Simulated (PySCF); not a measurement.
Gas-phase reaction: 2 InCl + Cl2 + 2 H → 2 InHCl2

Energies from PySCF, thermal terms from the rigid-rotor harmonic-oscillator model, ideal gas at 1 bar. † marks an energy on the PBE0/def2-TZVP geometry and frequencies; other levels use their own. CCSD(T) freezes the core. Open shells (unrestricted): H (multiplicity 2); the rest are closed-shell singlets. In: scalar-relativistic def2 core potential, no spin-orbit coupling. InHCl2: computed as isolated molecules; such fragments, hydroxides, amides, oligomers or adducts are transient or little studied in the gas. CCSD(T) isn't extrapolated to the basis-set limit; its ΔH°(298 K) is -694.7 kJ in def2-SVP and -688.1 kJ in def2-TZVPP. The harmonic model lacks anharmonicity and excited electronic states, which grow with temperature; levels with a mode under 35 cm⁻¹ are left out. Soft modes under 120 cm⁻¹ make the harmonic entropy rough for InHCl2.

```csv
level,"ΔE electronic, kJ","ΔH°(298 K), kJ","ΔS°(298 K), J/K","ΔG°(800 K), kJ"
BLYP/def2-TZVP†,-608,-583,-322,-323
CCSD(T)/def2-SVP†,-720,-695,-322,-435
CCSD(T)/def2-TZVPP†,-713,-688,-322,-428
PBE0/def2-QZVP†,-686,-661,-322,-400
PBE0/def2-TZVP,-686,-661,-322,-401
```
ΔH° is lowest at CCSD(T)/def2-SVP† and highest at BLYP/def2-TZVP†. No reference value is set beside these.
